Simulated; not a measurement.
# Unnamed-code run on Hf3N4 (Fd-3m, 14 atoms in the cell): self-consistent single point

Level of theory: r2SCAN, default PAW files made with PBE (plane waves; the unnamed code).

The input file:

Input for the unnamed code:
```yaml
crystal:
  lattice:
    - [0.00000000, 4.45313900, 4.45313900]
    - [4.45313900, 0.00000000, 4.45313900]
    - [4.45313900, 4.45313900, 0.00000000]
  atoms:
    - { symbol: Hf, position: [0.12500000, 0.12500000, 0.12500000] }
    - { symbol: Hf, position: [0.62500000, 0.12500000, 0.12500000] }
    - { symbol: Hf, position: [0.12500000, 0.62500000, 0.12500000] }
    - { symbol: Hf, position: [0.12500000, 0.12500000, 0.62500000] }
    - { symbol: Hf, position: [0.75000000, 0.75000000, 0.75000000] }
    - { symbol: Hf, position: [0.50000000, 0.50000000, 0.50000000] }
    - { symbol: N, position: [0.36260000, 0.36260000, 0.36260000] }
    - { symbol: N, position: [0.91220000, 0.36260000, 0.36260000] }
    - { symbol: N, position: [0.36260000, 0.91220000, 0.36260000] }
    - { symbol: N, position: [0.36260000, 0.36260000, 0.91220000] }
    - { symbol: N, position: [0.88740000, 0.88740000, 0.88740000] }
    - { symbol: N, position: [0.33780000, 0.88740000, 0.88740000] }
    - { symbol: N, position: [0.88740000, 0.33780000, 0.88740000] }
    - { symbol: N, position: [0.88740000, 0.88740000, 0.33780000] }
basis:
  ecutwfc: 36.7 Ry
kpoints:
  mp_grid: { grid: [5, 5, 5] }
hamiltonian:
  xc: r2scan
  pseudopotentials: { kind: paw }
scf:
  occupations: { method: gaussian, width: 0.02 Ry }
output:
  forces: true
  eigenvalues: true
  stress: true
```

Output, abridged:

```
WARN basis.ecutwfc = 499.3289376138798 eV is below the records' recommended cutoff, and the density's cutoff is lower with it unless basis.ecutrho_ratio is …
WARN dft: RAYON_NUM_THREADS=1 ignored (pool sized by the plan → 1); use --threads N
Pseudopotentials: kind: paw
Pseudopotential: Hf, paw, valence charge 26
Pseudopotential: N, paw, valence charge 5
Crystal: 14 atoms, lattice volume = 176.615 Å³
Basis set: ecut = 499.3289376138798 eV, 4477 PW (Γ), exchange–correlation on 192×192×192 points (64 copies of the dense FFT grid, shifted against one another)
Bands: 118, of which v1, the nominal top of the filled ones, is band 98 counted from 1 (97 counted from 0)
Symmetry: 48 space group operations
Space group: Fd-3m (ITA 227), of the structure as read, at distance tolerance 5.6e-5 Å
k-points: 10 of 125
PAW frozen core: Hf, regenerated for the run's functional
PAW frozen core: N, regenerated for the run's functional
Initial density: superposition of atomic densities (neutral atoms: chi_scale 0, normalization atom), corrected by the library's trained network
Initial wavefunctions: pseudopotential atomic-orbital guess
Eigensolver: davidson
Functional: x = r2scan, c = r2scan; τ floored in thin density (d = 2e-4 eV/Å³)
SCF iter   1: F=—  HF=-97501.575660 eV  |F-HF|=—  |Δ(HF+E_count)|=         —  Δρ=1.26e-2  dr2=2.54e-1  dr2_τ=1.29e0  ethr=1.77e-3  ⟨swp⟩=5.0  Hψ=3665  notcnv=0
all-band conjugate gradients solve this SCF's bands
preconditioner: auto → Resta (q_TF=auto, 2.776 Å⁻¹)
SCF iter   2: F=—  HF=-97501.775169 eV  |F-HF|=—  |Δ(HF+E_count)|=   2.00e-1  Δρ=6.38e-3  dr2=6.00e-2  dr2_τ=7.22e-3  ethr=1.29e-4  ⟨swp⟩=2.0  Hψ=2340  notcnv=0
SCF iter   3: F=—  HF=-97501.770123 eV  |F-HF|=—  |Δ(HF+E_count)|=   5.05e-3  Δρ=3.98e-3  dr2=1.45e-2  dr2_τ=2.06e-3  ethr=3.06e-5  ⟨swp⟩=2.0  Hψ=1717  notcnv=0
SCF iter   4: F=—  HF=-97501.770212 eV  |F-HF|=—  |Δ(HF+E_count)|=   8.95e-5  Δρ=1.21e-3  dr2=1.64e-3  dr2_τ=3.21e-4  ethr=7.40e-6  ⟨swp⟩=3.0  Hψ=2314  notcnv=0
SCF iter   5: F=—  HF=-97501.770393 eV  |F-HF|=—  |Δ(HF+E_count)|=   1.81e-4  Δρ=2.26e-4  dr2=6.81e-5  dr2_τ=5.57e-6  ethr=8.38e-7  ⟨swp⟩=2.0  Hψ=1771  notcnv=0
SCF iter   6: F=—  HF=-97501.770233 eV  |F-HF|=—  |Δ(HF+E_count)|=   1.60e-4  Δρ=5.60e-5  dr2=3.91e-6  dr2_τ=6.78e-7  ethr=3.48e-8  ⟨swp⟩=2.0  Hψ=2016  notcnv=0
SCF iter   7: F=—  HF=-97501.770234 eV  |F-HF|=—  |Δ(HF+E_count)|=   9.62e-8  Δρ=2.85e-5  dr2=1.31e-6  dr2_τ=2.03e-7  ethr=1.99e-9  ⟨swp⟩=2.8  Hψ=2088  notcnv=0  defer=1
SCF iter   8: F=—  HF=-97501.770232 eV  |F-HF|=—  |Δ(HF+E_count)|=   1.41e-6  Δρ=8.53e-6  dr2=1.09e-7  dr2_τ=7.00e-9  ethr=6.69e-10  ⟨swp⟩=2.0  Hψ=2035  notcnv=0  defer=1
SCF iter   9: F=-97501.770232 eV  HF=-97501.770232 eV  |F-HF|=1.80e-9  |Δ(HF+E_count)|=   1.31e-8  Δρ=1.98e-6  dr2=1.02e-8  dr2_τ=1.04e-9  ethr=5.10e-11  ⟨swp⟩=9.3  Hψ=4922  notcnv=0
SCF 1 converged in 9 iterations: F = -97501.770232 eV  dr2 = 1.02e-8
SCF converged after 9 iterations
Free energy (F): -97501.770232 eV
Harris-Foulkes:  -97501.770232 eV  (|F-HF|=1.80e-9)
Internal energy: -97501.770179 eV  (E = F + TS)
E sigma→0 (E₀):  -97501.770206 eV
Entropy (-TS):   -0.000053 eV (-0.004 meV/atom)
Fermi energy:    17.512466 eV
--- Per-component energies (eV) ---
  E_band       = 177.347817
  E_kinetic    = 3614.072457
  E_local      = -34173.932309  (includes V_loc(G=0)·N_el)
  E_nonlocal   = -7118.290064
  E_hartree    = 15913.424714
  E_xc         = -2190.911151
  E_vxc        = -2453.450877  (∫ρ·V_xc dr)
  E_paw        = -42751.286092  (= ΣΔE_a)
  E_vpaw       = 8356.895710  (= ΣTr[D̂ρ^β])
  E_aug_tail   = 0.000135  (compensation charges beyond the density's cutoff)
  E_vtau       = 125.212340  (kinetic-family band-sum trace: ∫τ·v_τ [+ j·A + Jᵃ·Aᵃ] dr)
  E_ewald      = -30796.540484
  E_core_change = 1.692614  (= ΣΔE_core)
  E_smearing   = -0.000053  (= −TS)
  E_closure    = -0.000000  (closes the sum)
  Σ components = -97501.770232   (vs F -97501.770232, Δ=0.00e0)
--- Forces (eV/Å), atoms counted from 1 ---
  atom   1  Hf     0.00000000     0.00000000     0.00000000
  atom   2  Hf     0.00000000    -0.00000000    -0.00000000
  atom   3  Hf     0.00000000    -0.00000000     0.00000000
  atom   4  Hf     0.00000000     0.00000000    -0.00000000
  atom   5  Hf     0.00000000    -0.00000000    -0.00000000
  atom   6  Hf     0.00000000    -0.00000000     0.00000000
  atom   7  N      1.56507272     1.56507272     1.56507272
  atom   8  N      1.56507272    -1.56507272    -1.56507272
  atom   9  N     -1.56507272     1.56507272    -1.56507272
  atom  10  N     -1.56507272    -1.56507272     1.56507272
  atom  11  N     -1.56507272    -1.56507272    -1.56507272
  atom  12  N     -1.56507272     1.56507272     1.56507272
  atom  13  N      1.56507272    -1.56507272     1.56507272
  atom  14  N      1.56507272     1.56507272    -1.56507272
  max |Σ_I F_I| component: 1.11e-15 eV/Å
--- Stress (GPa, compression-positive) ---
       13.657142      -0.000000      -0.000000
       -0.000000      13.657142      -0.000000
       -0.000000       0.000000      13.657142
  P = ⅓ Tr σ = 13.6571 GPa (136.571 kbar)
  The stress holds the Pulay correction. Without it, at fixed plane waves, as pw.x and ABINIT print it: P = 13.6118 GPa
--- Band table (eV; the first three rows and the last of 10) ---
  k-point 0: bands = ["-46.3255", "-46.3233", "-45.3771", "-45.3224", "-45.3224", "-45.3224", "-14.4041", "-14.4041", "-14.4041", "-14.4014", "-14.4014", "-14.4014", "-14.3159", "-13.8333", "-13.8333", "-13.8333", "-13.6061", "-13.6061", "-13.3149", [...]
  k-point 1: bands = ["-46.3253", "-46.3235", "-45.3733", "-45.3262", "-45.3224", "-45.3224", "-14.4214", "-14.4132", "-14.4132", "-14.3910", "-14.3910", "-14.3855", "-14.2495", "-13.8226", "-13.8054", "-13.8054", "-13.5957", "-13.5957", "-13.3498", [...]
  k-point 2: bands = ["-46.3250", "-46.3238", "-45.3653", "-45.3343", "-45.3224", "-45.3224", "-14.4200", "-14.4200", "-14.4137", "-14.3908", "-14.3823", "-14.3823", "-14.1344", "-13.7532", "-13.7532", "-13.7454", "-13.5537", "-13.5537", "-13.5392", [...]
  k-point 9: bands = ["-46.3247", "-46.3241", "-45.3567", "-45.3430", "-45.3224", "-45.3224", "-14.4192", "-14.4168", "-14.4078", "-14.3919", "-14.3796", "-14.3795", "-14.0086", "-13.8468", "-13.6880", "-13.6475", "-13.6463", "-13.5749", "-13.5006", [...]
```

The run converged in 9 iterations.

The starting cell was generated: these elements placed on a structure prototype, without a prior relaxation; it need not be a known phase or ordering of this composition. Its lattice was rescaled by a random factor within 2.5 % of one. Spin-orbit coupling is off. With a pressure of about 14 GPa the cell is away from its equilibrium volume at this level. Forces in this geometry exceed 1 eV/Å. The unnamed code's pressure includes its estimate of the finite-basis (Pulay) stress. The cutoff lies below the one recommended for these files.

Cost on one core of a shared machine: roughly 30 s.
